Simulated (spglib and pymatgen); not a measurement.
**Zn3Ir: one structure**

```yaml
crystal:
  lattice:
    - [-1.84373, 1.84373, 4.01204]
    - [1.84373, -1.84373, 4.01204]
    - [1.84373, 1.84373, -4.01204]
  atoms:
    - { symbol: Zn, position: [0.75000, 0.25000, 0.50000] }
    - { symbol: Zn, position: [0.25000, 0.75000, 0.50000] }
    - { symbol: Zn, position: [0.50000, 0.50000, 0.00000] }
    - { symbol: Ir, position: [0.00000, 0.00000, 0.00000] }
```

Q: Give it as an XYZ file.

A: 
```xyz
4
Lattice="-1.8437 1.8437 4.0120 1.8437 -1.8437 4.0120 1.8437 1.8437 -4.0120" Properties=species:S:1:pos:R:3 pbc="T T T"
Zn     0.0000     1.8437     2.0060
Zn     1.8437     0.0000     2.0060
Zn     0.0000     0.0000     4.0120
Ir     0.0000     0.0000     0.0000
```

Structure: Materials Project mp-865362, relaxed with DFT. Analysis: spglib and pymatgen, 0.01 Å.
